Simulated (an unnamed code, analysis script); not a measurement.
Computed results, one entry a study.

```json
{"subject": "Fe2B: moments against volume", "lattice_ang": [[-2.5495, 2.5495, 2.12], [2.5495, -2.5495, 2.12], [2.5495, 2.5495, -2.12]], "atoms": [["Fe", 0.167, 0.667, 0.834], ["Fe", 0.333, 0.167, 0.5], ["Fe", 0.833, 0.333, 0.166], ["Fe", 0.667, 0.833, 0.5], ["B", 0.75, 0.75, 0.0], ["B", 0.25, 0.25, 0.0]], "method": "PBE, PAW set soft_1; collinear runs of a cell scaled along its periodic directions, from three starts (and 3 further levels or steps)", "program": "unnamed code and analysis script 1", "settings_of_one_run": "cutoff 420 eV, 13×13×13 k-mesh, Fermi-Dirac occupations, smearing width 0.05 eV, starting moments 2.8 2.8 2.8 2.8 0 0 μB", "notes": "The database entry behind the starting cell differs from later determinations by our own check (0.1 to 0.3 % short, probably kX units). The program’s warnings: stress SCF threshold loose. Both magnetic starts, which share one pattern of signs, end on one state at every size; other orders were not tried. Without spin the lowest energy lies at 0.94, under the magnetic state’s 0.97: moments expand the cell. The cell’s shape and the atoms were not relaxed.", "results": {"lowest_run": "factor 0.97, initial moments", "largest_moment_initial_start": "1.19 μB at 0.82 to 2.40 μB at 1.2", "gain_by_magnetism": "36.3 to 319.5 meV/atom"}}
```

```json
{"subject": "YCo5: where the moment collapses", "lattice_ang": [[4.942, 0.0, 0.0], [-2.471, 4.2799, 0.0], [0.0, 0.0, 3.976]], "atoms": [["Y", 0.0, 0.0, 0.0], ["Co", 0.3333, 0.6667, 0.0], ["Co", 0.6667, 0.3333, 0.0], ["Co", 0.5, 0.0, 0.5], ["Co", 0.5, 0.5, 0.5], ["Co", 0.0, 0.5, 0.5]], "method": "PBE, PAW set soft_1; collinear runs of a cell scaled along its periodic directions, from three starts (and 3 further levels or steps)", "program": "unnamed code and analysis script 1", "settings_of_one_run": "cutoff 420 eV, 10×10×10 k-mesh, Fermi-Dirac occupations, smearing width 0.05 eV, starting moments 0 2 2 2 2 2 μB", "notes": "The program’s warnings: stress SCF threshold loose. Both magnetic starts, which share one pattern of signs, end on one state at every size; other orders were not tried. Without spin the lowest energy lies at 0.94, under the magnetic state’s 0.97: moments expand the cell. The cell’s shape and the atoms were not relaxed.", "results": {"lowest_run": "factor 0.97, initial moments", "largest_moment_initial_start": "1.10 μB at 0.82 to 1.78 μB at 1.2", "gain_by_magnetism": "21.8 to 243.9 meV/atom"}}
```

Wall times in the study that this comes from, which may hold more runs than are used here (unnamed code, 6 atoms, cutoff 420 eV), on shared hosts:

| run | level | formula | k-mesh | hardware | runs | wall time |
| --- | --- | --- | --- | --- | --- | --- |
| SCF | PBE, spin-polarised | YCo5 | 8×8×8 | 2 threads of Intel Xeon at 2.50GHz (Skylake/Cascade Lake) | 1 | 1.7 min |
| SCF, from a saved state | PBE, spin-polarised | YCo5 | 9×9×10 | 2 threads of Intel Xeon at 2.50GHz (Skylake/Cascade Lake) | 1 | 1.7 min |
| SCF | PBE, spin-polarised | YCo5 | 10×10×10 | 1 thread of Intel Xeon at 2.50GHz (Skylake/Cascade Lake) | 18 | 2.7 to 4.8 min each |
| SCF | PBE | YCo5 | 10×10×10 | 1 thread of Intel Xeon at 2.50GHz (Skylake/Cascade Lake) | 9 | 54 to 71 s each |
| SCF | PBE, spin-polarised | Fe2B | 10×10×10 | 2 threads of Intel Xeon at 2.50GHz (Skylake/Cascade Lake) | 1 | 97 s |
| SCF, from a saved state | PBE, spin-polarised | Fe2B | 12×12×12 | 2 threads of Intel Xeon at 2.50GHz (Skylake/Cascade Lake) | 1 | 75 s |
| SCF | PBE, spin-polarised | Fe2B | 13×13×13 | 1 thread of Intel Xeon at 2.50GHz (Skylake/Cascade Lake) | 18 | 2.7 to 3.9 min each |
| SCF | PBE | Fe2B | 13×13×13 | 1 thread of Intel Xeon at 2.50GHz (Skylake/Cascade Lake) | 9 | 55 to 66 s each |

Each time is that of one step. Some steps read the files of earlier runs, which need not all be listed here.

[Logs and program files are shortened in this print: banners, set-up blocks, solver, clock and traceback lines can be left out without a mark of their own.]

[Logs are printed without paths, hosts, clocks, repeated set-up lines and the standing remarks that a program may print on its own settings, such as how far it seeks lower states.]

[Hosts, paths, dates, database ids (printed as entryN), source tags and the programs' standing remarks are cut or masked in the printed files.]
